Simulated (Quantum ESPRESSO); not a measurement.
# Input and output of a self-consistent single point for BaF2 (Fm-3m, 3 atoms in the cell) (Quantum ESPRESSO)

Computed with PBE, PseudoDojo standard norm-conserving (PBE) pseudopotentials (plane waves; Quantum ESPRESSO 7.5).

The input file:

```fortran
&CONTROL
 calculation = 'scf'
 prefix = 'run'
 outdir = './tmp'
 pseudo_dir = './'
 tprnfor = .true.
 tstress = .true.
/
&SYSTEM
 ibrav = 2
 celldm(1) = 11.929633155
 nat = 3
 ntyp = 2
 ecutwfc = 85
 occupations = 'fixed'
 nbnd = 16
/
&ELECTRONS
 conv_thr = 1.0e-11
 mixing_beta = 0.5
/
ATOMIC_SPECIES
Ba   137.3270  Ba.upf
F     18.9984  F.upf
ATOMIC_POSITIONS {crystal}
Ba    0.000000000    0.000000000    0.000000000
F     0.250000000    0.250000000    0.250000000
F     0.750000000    0.750000000    0.750000000
K_POINTS {automatic}
5 5 5  0 0 0
```

Log, with long lists cut:

```
     G-vector sticks info
     --------------------
     sticks:   dense  smooth     PW     G-vecs:    dense   smooth      PW
     Sum        1663    1663    475                44975    44975    6855

     bravais-lattice index     =            2
     lattice parameter (alat)  =      11.9296  a.u.
     unit-cell volume          =     424.4449 (a.u.)^3
     number of atoms/cell      =            3
     number of atomic types    =            2
     number of electrons       =        24.00
     number of Kohn-Sham states=           16
     kinetic-energy cutoff     =      85.0000  Ry
     charge density cutoff     =     340.0000  Ry
     scf convergence threshold =      1.0E-11
     mixing beta               =       0.5000
     number of iterations used =            8  plain     mixing
     Exchange-correlation= PBE
                           (   1   4   3   4   0   0   0)

     crystal axes: (cart. coord. in units of alat)
               a(1) = (  -0.500000   0.000000   0.500000 )
               a(2) = (   0.000000   0.500000   0.500000 )
               a(3) = (  -0.500000   0.500000   0.000000 )

     reciprocal axes: (cart. coord. in units 2 pi/alat)
               b(1) = ( -1.000000 -1.000000  1.000000 )
               b(2) = (  1.000000  1.000000  1.000000 )
               b(3) = ( -1.000000  1.000000 -1.000000 )

     ./Ba.upf
     Pseudo is Norm-conserving + core correction, Zval = 10.0
     Using radial grid of 1950 points,  8 beta functions with:

     ./F.upf
     Pseudo is Norm-conserving + core correction, Zval =  7.0
     Using radial grid of  832 points,  5 beta functions with:

     atomic species   valence    mass     pseudopotential
     Ba               10.00   137.32700     Ba( 1.00)
     F                 7.00    18.99840     F ( 1.00)

     48 Sym. Ops., with inversion, found

   Cartesian axes

     site n.     atom                  positions (alat units)
         1        Ba     tau(   1) = (   0.0000000   0.0000000   0.0000000  )
         2        F      tau(   2) = (  -0.2500000   0.2500000   0.2500000  )
         3        F      tau(   3) = (  -0.7500000   0.7500000   0.7500000  )

     number of k points=    10
                       cart. coord. in units 2pi/alat
        k(    1) = (   0.0000000   0.0000000   0.0000000), wk =   0.0160000
        k(    2) = (  -0.2000000   0.2000000  -0.2000000), wk =   0.1280000
        k(    3) = (  -0.4000000   0.4000000  -0.4000000), wk =   0.1280000
   [... 7 lines left out ...]

     Dense  grid:    44975 G-vectors     FFT dimensions: (  50,  50,  50)

     Initial potential from superposition of free atoms

     starting charge      23.9834, renormalised to      24.0000

     Self-consistent Calculation

     iteration #  1     ecut=    85.00 Ry     beta= 0.50
     Davidson diagonalization with overlap
     ethr =  1.00E-02,  avg # of iterations =  4.6

     total energy              =    -154.99406748 Ry
     estimated scf accuracy    <       0.42891187 Ry

     iteration #  2     ecut=    85.00 Ry     beta= 0.50
     Davidson diagonalization with overlap
     ethr =  1.79E-03,  avg # of iterations =  2.0

     total energy              =    -155.11782182 Ry
     estimated scf accuracy    <       0.09043139 Ry

     iteration #  3     ecut=    85.00 Ry     beta= 0.50
     Davidson diagonalization with overlap
     ethr =  3.77E-04,  avg # of iterations =  2.8

     total energy              =    -155.13479736 Ry
     estimated scf accuracy    <       0.00592024 Ry

   [... 7 blocks of this kind left out ...]

     iteration # 11     ecut=    85.00 Ry     beta= 0.50
     Davidson diagonalization with overlap
     ethr =  1.00E-13,  avg # of iterations =  6.8

     total energy              =    -155.13642603 Ry
     estimated scf accuracy    <          7.0E-11 Ry

     iteration # 12     ecut=    85.00 Ry     beta= 0.50
     Davidson diagonalization with overlap
     ethr =  1.00E-13,  avg # of iterations =  2.4

     End of self-consistent calculation

          k = 0.0000 0.0000 0.0000 (  5601 PWs)   bands (ev):

   -20.4577 -16.0996 -16.0964  -5.3513  -5.3513  -5.3513   1.3806   1.3806
     1.3806   2.6266   2.6266   2.6266   9.2992  11.7718  11.7719  13.7279

          k =-0.2000 0.2000-0.2000 (  5654 PWs)   bands (ev):

   -20.4066 -16.1656 -16.1234  -5.4043  -5.3965  -5.3965   1.5161   1.5161
     1.7085   2.4103   2.5806   2.5806  10.0797  11.7354  11.7354  13.3026

   [... 8 blocks of this kind left out ...]

     highest occupied, lowest unoccupied level (ev):     2.6933    9.2992

!    total energy              =    -155.13642603 Ry
     estimated scf accuracy    <          5.1E-13 Ry

     The total energy is the sum of the following terms:
     one-electron contribution =     -58.75243317 Ry
     hartree contribution      =      42.95638305 Ry
     xc contribution           =     -35.46973974 Ry
     ewald contribution        =    -103.87063616 Ry

     convergence has been achieved in  12 iterations

     Forces acting on atoms (cartesian axes, Ry/au):

     atom    1 type  1   force =     0.00000000    0.00000000   -0.00000000
   [... zero for the other atoms too ...]

     Total force =     0.000000     Total SCF correction =     0.000000

          total   stress  (Ry/bohr**3)                   (kbar)     P=      -17.36
  -0.00011802  -0.00000000  -0.00000000          -17.36       -0.00       -0.00
  -0.00000000  -0.00011802  -0.00000000           -0.00      -17.36       -0.00
  -0.00000000  -0.00000000  -0.00011802           -0.00       -0.00      -17.36

   JOB DONE.
```

The run converged in 12 iterations.

The starting cell comes from a database of computed structures (which also holds hypothetical and non-ambient phases and stackings), without a prior relaxation at this level. Its lattice was rescaled by a random factor within 2.5 % of one.
